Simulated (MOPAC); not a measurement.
A run for MOPAC: PM3 on AlF+, 2S+1 = 2, a spin state set in the input, which need not be the lowest, a point of a bond scan (R = 1.529 Å). Charge +1.

```
PM3 1SCF PRECISE CHARGE=1 UHF MS=0.5 THREADS=1
AlF

F      0.00000000 1     0.00000000 1     0.00000000 1
Al     0.00000000 1     0.00000000 1     1.52899800 1
```

The log:

```
*******************************************************************************
 **                                                                           **
 **                              MOPAC v23.2.5                                **
 **                                                                           **
 *******************************************************************************
 ** MOPAC's Digital Object Identifier: https://doi.org/10.5281/zenodo.6511958 **
 **                                                                           **
 ** Please cite the open-source release paper for use of this MOPAC version:  **
 ** J. E. Moussa and J. J. P. Stewart (2026)                                  **
 ** MOPAC: An open-source semiempirical molecular orbital program             **
 ** J. Open Source Softw., 11(119), 8025, https://doi.org/10.21105/joss.08025 **
 *******************************************************************************

                              PM3 CALCULATION RESULTS

 *******************************************************************************
 *  PM3        - The PM3 Hamiltonian to be used
 *  UHF        - UNRESTRICTED HARTREE-FOCK CALCULATION
 *
 *
 *
 *                 CHARGE ON SYSTEM = +1
 *
 *
 *
 *  MS=        - IN MECI, MAGNETIC COMPONENT OF SPIN =  0.5
 *  PRECISE    - TIGHTER CRITERIA TO BE USED
 *  1SCF       - DO 1 SCF AND THEN STOP
 *  THREADS=1  - MULTI-THREADING NOT USED
 *  T=         - A TIME OF 172800.0 SECONDS REQUESTED
 *  DUMP=N     - RESTART FILE WRITTEN EVERY 7200.0 SECONDS REQUESTED
 *******************************************************************************
PM3 1SCF PRECISE CHARGE=1 UHF MS=0.5 THREADS=1
 AlF

   ATOM   CHEMICAL          X               Y               Z
  NUMBER   SYMBOL      (ANGSTROMS)     (ANGSTROMS)     (ANGSTROMS)

     1       F          0.00000000  *   0.00000000  *   0.00000000  *
     2      Al          0.00000000  *   0.00000000  *   1.52899800  *



          CARTESIAN COORDINATES

    NO.       ATOM           X           Y           Z

     1         F          0.0000      0.0000      0.0000
     2        Al          0.0000      0.0000      1.5290

  F: (PM3): J. J. P. STEWART, J. COMP. CHEM. 10, 209 (1989).
 Al: (PM3): J. J. P. STEWART, J. COMP. CHEM. 10, 209 (1989).

           Empirical Formula: F Al  =     2 atoms



      MOLECULAR POINT GROUP   :   C*v


          UHF CALCULATION, NO. OF ALPHA ELECTRONS =    5
                           NO. OF BETA  ELECTRONS =    4

 -------------------------------------------------------------------------------
 PM3 1SCF PRECISE CHARGE=1 UHF MS=0.5 THREADS=1
 AlF



     1SCF WAS SPECIFIED, SO BFGS WAS NOT USED
     SCF FIELD WAS ACHIEVED


                              PM3 CALCULATION
                                                       MOPAC v23.2.5 Linux




          FINAL HEAT OF FORMATION =        161.96208 KCAL/MOL =     677.64933 KJ/MOL


          COSMO AREA              =         78.32 SQUARE ANGSTROMS
          COSMO VOLUME            =         64.11 CUBIC ANGSTROMS

          IONIZATION POTENTIAL    =         15.082532 EV
          ALPHA SOMO LUMO (EV)    =        -15.083 -9.128
          BETA  SOMO LUMO (EV)    =        -21.881 -8.833
          NO. OF ALPHA ELECTRONS  =          5
          NO. OF BETA  ELECTRONS  =          4
          MOLECULAR WEIGHT        =         45.9799         POINT GROUP:  C*v

          MOLECULAR DIMENSIONS (Angstroms)

            Atom       Atom       Distance
           Al     2    F     1     1.52900
           Al     2    F     1     0.00000
            F     1   Al     2     0.00000


          SCF CALCULATIONS        =          1





   ATOM   CHEMICAL          X               Y               Z
  NUMBER   SYMBOL      (ANGSTROMS)     (ANGSTROMS)     (ANGSTROMS)

     1       F          0.00000000  *   0.00000000  *   0.00000000  *
     2      Al          0.00000000  *   0.00000000  *   1.52899800  *

                             CARTESIAN COORDINATES

   1    F        0.000000000     0.000000000     0.000000000
   2   Al        0.000000000     0.000000000     1.528998000


           Empirical Formula: F Al  =     2 atoms



      MOLECULAR POINT GROUP   :   C*v


          ALPHA EIGENVALUES
 -27.16738 -22.74249 -22.18513 -21.86700 -15.08253  -9.12837  -9.09127  -4.27672


           BETA EIGENVALUES
 -26.90198 -22.20202 -21.92539 -21.88052  -8.83328  -8.64087  -7.72928  -2.29014


              NET ATOMIC CHARGES AND DIPOLE CONTRIBUTIONS

  ATOM NO.   TYPE          CHARGE      No. of ELECS.   s-Pop       p-Pop
    1          F          -0.074766        7.0748     1.53754     5.53723
    2         Al           1.074766        1.9252     0.22006     1.70518
 DIPOLE           X         Y         Z       TOTAL
 POINT-CHG.     0.000     0.000     3.584     3.584
 HYBRID         0.000    -0.000     1.881     1.881
 SUM            0.000    -0.000     5.465     5.465


          ATOMIC ORBITAL ELECTRON POPULATIONS

     Atom    s        px        py        pz
    1  F   1.53754   1.91172   1.80494   1.82056
    2 Al   0.22006   1.08828   0.19506   0.42184


                    (SZ)    =    0.500000
                    (S**2)  =    0.759525


          ATOMIC ORBITAL SPIN POPULATIONS

    Atom   Total    s     px     py     pz
         Atomic
    1  F  0.0169 -0.016  0.088 -0.011 -0.044
    2 Al  0.9831  0.057  0.912  0.011  0.003

 **********************
 *                    *
 * JOB ENDED NORMALLY *
 *                    *
 **********************




 == MOPAC DONE ==
```

The run finished.

Cost: very roughly 0.020 core-seconds.
